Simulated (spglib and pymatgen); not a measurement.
**Sc$_{2}$(SO$_{4}$)$_{3}$ in R-3c**

Space group R-3c, hexagonal axes (No. 167); a = 8.7784 Å, b = 8.7784 Å, c = 22.6614 Å, α = 90.00°, β = 90.00°, γ = 120.00°

```tsv
atom	site	symmetry	x	y	z
Sc	12c	3.	0.0000	0.0000	0.1441
S	18e	.2	0.2866	0.2866	0.7500
O	36f	1	0.0299	0.2063	0.1978
O	36f	1	0.2065	0.1782	0.0920
```

Question: How many optical modes are there at Γ, of which symmetry, and which show in IR and Raman spectra?

Answer: Point group -3m, 34 atoms in the primitive cell, 102 modes. Γ = 8A1g + 9A2g + 17Eg + 8A1u + 9A2u + 17Eu. Acoustic: A2u + Eu. IR active: 8A2u + 16Eu. Raman active: 8A1g + 17Eg. Silent: 9A2g + 8A1u. (Labels as in phonopy's character tables, standard setting.)

Structure: Materials Project mp-16800, relaxed with DFT. By spglib and pymatgen, symprec 0.01 Å.
